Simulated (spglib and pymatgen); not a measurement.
**Ho2CoSi2: a form to analyse**

Space group C2/m (No. 12); a = 10.303 Å, b = 4.132 Å, c = 9.911 Å, α = γ = 90.00°, β = 119.13°

```
atom  site  symmetry       x       y       z
----  ----  --------  ------  ------  ------
Ho      4i         m  0.0011  0.0000  0.3280
Ho      4i         m  0.1874  0.0000  0.1032
Co      4i         m  0.2711  0.0000  0.6258
Si      4i         m  0.3475  0.0000  0.4353
Si      4i         m  0.4973  0.0000  0.1260
```

Q: List the spots of the zero-order Laue zone for the beam along [001].

A: one of each Friedel pair, out to 0.81 1/Å (kinematic intensities, thin crystal, no double diffraction; above 0.5 % of the strongest):

```json
[
 {"hkl": "110", "g (1/Å)": "0.266", "d (Å)": "3.755", "I (%)": "9.9"},
 {"hkl": "1 -1 0", "g (1/Å)": "0.266", "d (Å)": "3.755", "I (%)": "9.9"},
 {"hkl": "310", "g (1/Å)": "0.412", "d (Å)": "2.428", "I (%)": "0.9"},
 {"hkl": "3 -1 0", "g (1/Å)": "0.412", "d (Å)": "2.428", "I (%)": "0.9"},
 {"hkl": "400", "g (1/Å)": "0.444", "d (Å)": "2.250", "I (%)": "26"},
 {"hkl": "020", "g (1/Å)": "0.484", "d (Å)": "2.066", "I (%)": "100"},
 {"hkl": "510", "g (1/Å)": "0.606", "d (Å)": "1.650", "I (%)": "10"},
 {"hkl": "5 -1 0", "g (1/Å)": "0.606", "d (Å)": "1.650", "I (%)": "10"},
 {"hkl": "420", "g (1/Å)": "0.657", "d (Å)": "1.522", "I (%)": "13"},
 {"hkl": "4 -2 0", "g (1/Å)": "0.657", "d (Å)": "1.522", "I (%)": "13"},
 {"hkl": "600", "g (1/Å)": "0.667", "d (Å)": "1.500", "I (%)": "20"},
 {"hkl": "130", "g (1/Å)": "0.735", "d (Å)": "1.361", "I (%)": "3.2"},
 {"hkl": "1 -3 0", "g (1/Å)": "0.735", "d (Å)": "1.361", "I (%)": "3.2"},
 {"hkl": "710", "g (1/Å)": "0.815", "d (Å)": "1.228", "I (%)": "0.9"},
 {"hkl": "7 -1 0", "g (1/Å)": "0.815", "d (Å)": "1.228", "I (%)": "0.9"}
]
```

Coordinates from mp-1205777 of the Materials Project (computed, not measured). (spglib and pymatgen; tolerance 0.01 Å.)
